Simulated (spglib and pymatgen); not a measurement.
## MnCd4S5 in R3m

Space group R3m, hexagonal axes (No. 160); a = b = 4.1648 Å, c = 50.8098 Å, α = β = 90.00°, γ = 120.00°

```
atom  site  symmetry       x       y       z
----  ----  --------  ------  ------  ------
Mn      3a        3m  0.0000  0.0000  0.4004
Cd      3a        3m  0.0000  0.0000  0.0013
Cd      3a        3m  0.0000  0.0000  0.6002
Cd      3a        3m  0.0000  0.0000  0.1997
Cd      3a        3m  0.0000  0.0000  0.7981
S       3a        3m  0.0000  0.0000  0.9507
S       3a        3m  0.0000  0.0000  0.5500
S       3a        3m  0.0000  0.0000  0.1493
S       3a        3m  0.0000  0.0000  0.7472
S       3a        3m  0.0000  0.0000  0.3527
```

Question: Expand the sites to the full conventional cell.

Answer: 30 atoms, in fractional coordinates:

| atom | x | y | z |
|---|---|---|---|
| Mn | 0.0000 | 0.0000 | 0.4004 |
| Mn | 0.3333 | 0.6667 | 0.0671 |
| Mn | 0.6667 | 0.3333 | 0.7337 |
| Cd | 0.0000 | 0.0000 | 0.0013 |
| Cd | 0.3333 | 0.6667 | 0.6680 |
| Cd | 0.6667 | 0.3333 | 0.3346 |
| Cd | 0.0000 | 0.0000 | 0.6002 |
| Cd | 0.3333 | 0.6667 | 0.2669 |
| Cd | 0.6667 | 0.3333 | 0.9335 |
| Cd | 0.0000 | 0.0000 | 0.1997 |
| Cd | 0.3333 | 0.6667 | 0.8664 |
| Cd | 0.6667 | 0.3333 | 0.5330 |
| Cd | 0.0000 | 0.0000 | 0.7981 |
| Cd | 0.3333 | 0.6667 | 0.4648 |
| Cd | 0.6667 | 0.3333 | 0.1314 |
| S | 0.0000 | 0.0000 | 0.9507 |
| S | 0.3333 | 0.6667 | 0.6174 |
| S | 0.6667 | 0.3333 | 0.2840 |
| S | 0.0000 | 0.0000 | 0.5500 |
| S | 0.3333 | 0.6667 | 0.2167 |
| S | 0.6667 | 0.3333 | 0.8833 |
| S | 0.0000 | 0.0000 | 0.1493 |
| S | 0.3333 | 0.6667 | 0.8160 |
| S | 0.6667 | 0.3333 | 0.4826 |
| S | 0.0000 | 0.0000 | 0.7472 |
| S | 0.3333 | 0.6667 | 0.4139 |
| S | 0.6667 | 0.3333 | 0.0805 |
| S | 0.0000 | 0.0000 | 0.3527 |
| S | 0.3333 | 0.6667 | 0.0194 |
| S | 0.6667 | 0.3333 | 0.6860 |

Coordinates from mp-1221678 of the Materials Project (computed, not measured). (spglib and pymatgen; tolerance 0.01 Å.)
